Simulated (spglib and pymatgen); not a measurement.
An unreduced description of a crystal follows.

```yaml
crystal:
  lattice:
    - [12.16371, 6.75560, 0.00000]
    - [0.00000, 6.75560, 0.00000]
    - [-12.16371, 6.75560, 9.81326]
  atoms:
    - { symbol: Ba, position: [0.70419, 0.38504, 0.85095] }
    - { symbol: Ba, position: [0.98817, 0.10106, 0.35095] }
    - { symbol: Ba, position: [0.94461, 0.40420, 0.59137] }
    - { symbol: Ba, position: [0.22859, 0.12022, 0.09137] }
    - { symbol: K, position: [0.17643, 0.46064, 0.30311] }
    - { symbol: K, position: [0.51253, 0.28844, 0.13921] }
    - { symbol: K, position: [0.75635, 0.04462, 0.63921] }
    - { symbol: K, position: [0.42025, 0.21682, 0.80311] }
    - { symbol: P, position: [0.68962, 0.38199, 0.36857] }
    - { symbol: P, position: [0.03798, 0.03363, 0.86857] }
    - { symbol: P, position: [0.24316, 0.12327, 0.57375] }
    - { symbol: P, position: [0.89480, 0.47163, 0.07375] }
    - { symbol: S, position: [0.11625, 0.78250, 0.04143] }
    - { symbol: S, position: [0.77235, 0.47545, 0.69238] }
    - { symbol: S, position: [0.32991, 0.86033, 0.74994] }
    - { symbol: S, position: [0.60287, 0.64493, 0.19238] }
    - { symbol: S, position: [0.58935, 0.72774, 0.36680] }
    - { symbol: S, position: [0.79807, 0.32288, 0.07552] }
    - { symbol: S, position: [0.13471, 0.18238, 0.86680] }
    - { symbol: S, position: [0.13471, 0.69496, 0.86680] }
    - { symbol: S, position: [0.16043, 0.02981, 0.24994] }
    - { symbol: S, position: [0.79807, 0.81030, 0.07552] }
    - { symbol: S, position: [0.58935, 0.24032, 0.36680] }
    - { symbol: S, position: [0.81653, 0.72276, 0.90089] }
    - { symbol: S, position: [0.34343, 0.77752, 0.57552] }
    - { symbol: S, position: [0.97571, 0.56358, 0.40089] }
    - { symbol: S, position: [0.95707, 0.94168, 0.54143] }
    - { symbol: S, position: [0.34343, 0.26494, 0.57552] }
```

Task: What is the symmetry of this crystal? Give space group, standard cell and sites.

Result: Orthorhombic, point group mmm, Pearson symbol oP28; the primitive cell holds 28 atoms. Sites, in one of the equivalent choices of origin:

Space group Pnma (No. 62); a = 12.164 Å, b = 6.756 Å, c = 9.813 Å, α = 90.00°, β = 90.00°, γ = 90.00°

| atom | site | symmetry | x | y | z |
|---|---|---|---|---|---|
| K | 4c | .m. | 0.1219 | 0.2500 | 0.3320 |
| Ba | 4c | .m. | 0.1420 | 0.2500 | 0.8798 |
| P | 4c | .m. | 0.1742 | 0.7500 | 0.1026 |
| S | 8d | 1 | 0.2273 | 0.0063 | 0.6044 |
| S | 4c | .m. | 0.4204 | 0.2500 | 0.4297 |
| S | 4c | .m. | 0.0847 | 0.7500 | 0.2788 |

Structure: Materials Project mp-17088, relaxed with DFT. By spglib and pymatgen, symprec 0.01 Å.
